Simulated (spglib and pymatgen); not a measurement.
Consider the following.

```cif
data_F4Ni2
_chemical_formula_sum 'Ni2 F4'
_space_group_name_H-M_alt 'P 1'
_space_group_IT_number 1
_cell_length_a 4.58494
_cell_length_b 4.67633
_cell_length_c 3.07954
_cell_angle_alpha 90.000
_cell_angle_beta 90.000
_cell_angle_gamma 90.000
loop_
_space_group_symop_operation_xyz
  'x, y, z'
loop_
_atom_site_label
_atom_site_type_symbol
_atom_site_fract_x
_atom_site_fract_y
_atom_site_fract_z
_atom_site_occupancy
Ni1 Ni 0.00000 0.00000 0.00000 1
Ni2 Ni 0.50000 0.50000 0.50000 1
F1 F 0.28789 0.31917 0.00000 1
F2 F 0.71211 0.68083 0.00000 1
F3 F 0.78789 0.18083 0.50000 1
F4 F 0.21211 0.81917 0.50000 1
```

Q: Reduce this cell to its standard setting and name the space group.

A: Orthorhombic, point group mmm, Pearson symbol oP6; the primitive cell holds 6 atoms. Sites, in one of the equivalent choices of origin:

Space group Pnnm (No. 58); a = 4.5849 Å, b = 4.6763 Å, c = 3.0795 Å, α = 90.00°, β = 90.00°, γ = 90.00°

```json
[
 {"atom": "Ni", "site": "2a", "symmetry": "..2/m", "x": "0.0000", "y": "0.0000", "z": "0.0000"},
 {"atom": "F", "site": "4g", "symmetry": "..m", "x": "0.2879", "y": "0.3192", "z": "0.0000"}
]
```

The structure is the DFT-relaxed one (GGA, GGA+U or r2SCAN) of Materials Project entry mp-556324. By spglib and pymatgen, symprec 0.01 Å.
